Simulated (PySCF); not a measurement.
Gas-phase reaction: SiHF3 + 3 H ⇌ SiH4 + 3 F

Computed with PySCF (xtb for GFN2) and rigid-rotor harmonic-oscillator thermochemistry at 1 bar. 'Table' is the NASA 1993 thermochemical table (part measured, part estimated). † marks an energy on the PBE0/def2-TZVP geometry and frequencies; other levels use their own. Open shells (unrestricted): H (multiplicity 2), F (multiplicity 2); the rest are closed-shell singlets. GFN2 has no spin-polarisation term. Spin-orbit splitting is ignored; it lowers the true energy and changes the entropy of F. The table's entry may be an old estimate for SiHF3 (not checked at source).

| level | ΔH°(298 K), kJ |
|---|---|
| table | 819.3 |
| BLYP/def2-TZVP† | ? |
| GFN2-xTB | ? |
| HF/def2-TZVP† | 570.8 |
| PBE/def2-SVP | ? |
| PBE/def2-TZVP† | 840.3 |
| r2SCAN/def2-TZVP† | ? |
| ωB97M-V/def2-TZVP† | 796.0 |

Fill in the missing entries.


- BLYP/def2-TZVP†, ΔH°(298 K), kJ: 791.9
- GFN2-xTB, ΔH°(298 K), kJ: 524.6
- PBE/def2-SVP, ΔH°(298 K), kJ: 809.9
- r2SCAN/def2-TZVP†, ΔH°(298 K), kJ: 805.6
